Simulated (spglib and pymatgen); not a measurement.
This cell was written in a non-standard basis with a shifted origin.

```xyz
26
Lattice="-4.8146 9.1286 -3.7605 7.4424 -6.7958 1.0668 1.9992 -5.8857 -3.3009" Properties=species:S:1:pos:R:3 pbc="T T T"
B      6.5383    -7.4277    -0.6693
B     -2.9300     5.3722    -4.7219
B     -0.0560    -0.1384    -4.1201
B      2.7328    -3.2629    -3.3453
Ca     2.1694    -1.2319    -6.1549
Ca     2.2871    -0.3301    -1.6203
H      0.2269     1.8532    -1.8939
H      4.4678    -2.3393    -1.0783
H      4.6672    -3.8204    -3.3160
H      5.7489    -5.9478    -2.4215
H     -0.2107     2.2583    -4.4591
H      4.2295    -3.4152    -5.8813
H      3.5222    -4.7428    -1.5931
H      4.8033    -8.3514    -2.9363
O     -1.7426     4.4574    -4.4705
O      2.3701     1.6391    -3.0768
O      1.1407     0.4033    -4.7748
O      6.1990    -6.0194    -3.3047
O      3.8144    -4.3305    -3.3295
O      2.0863    -3.2011    -4.6983
O      1.6657    -3.6173    -2.4020
O      3.3158    -1.9653    -3.0004
O      2.1256    -2.4125    -0.3383
O      5.4567    -6.3601    -0.6851
O      7.1455    -8.2781    -3.6763
O      0.1629    -0.2775    -2.6795
```

**Question.** What is the symmetry of this crystal? Give space group, standard cell and sites.

**Answer.** Monoclinic, point group 2/m, Pearson symbol mS52; the primitive cell holds 26 atoms. Sites, in one of the equivalent choices of origin:

Space group C2/c (No. 15); a = 10.135 Å, b = 9.769 Å, c = 4.428 Å, α = γ = 90.00°, β = 91.06°

```json
[
 {"atom": "Ca", "site": "4e", "symmetry": "2", "x": "0.0000", "y": "0.2078", "z": "0.7500"},
 {"atom": "B", "site": "8f", "symmetry": "1", "x": "0.2089", "y": "0.0676", "z": "0.3111"},
 {"atom": "H", "site": "8f", "symmetry": "1", "x": "0.3848", "y": "0.0245", "z": "0.1296"},
 {"atom": "H", "site": "8f", "symmetry": "1", "x": "0.2031", "y": "0.2747", "z": "0.2162"},
 {"atom": "O", "site": "8f", "symmetry": "1", "x": "0.1674", "y": "0.0488", "z": "0.6242"},
 {"atom": "O", "site": "8f", "symmetry": "1", "x": "0.3580", "y": "0.0830", "z": "0.3016"},
 {"atom": "O", "site": "8f", "symmetry": "1", "x": "0.1431", "y": "0.1965", "z": "0.2017"}
]
```

Coordinates from mp-696618 of the Materials Project (computed, not measured). Analysis: spglib and pymatgen, 0.01 Å.
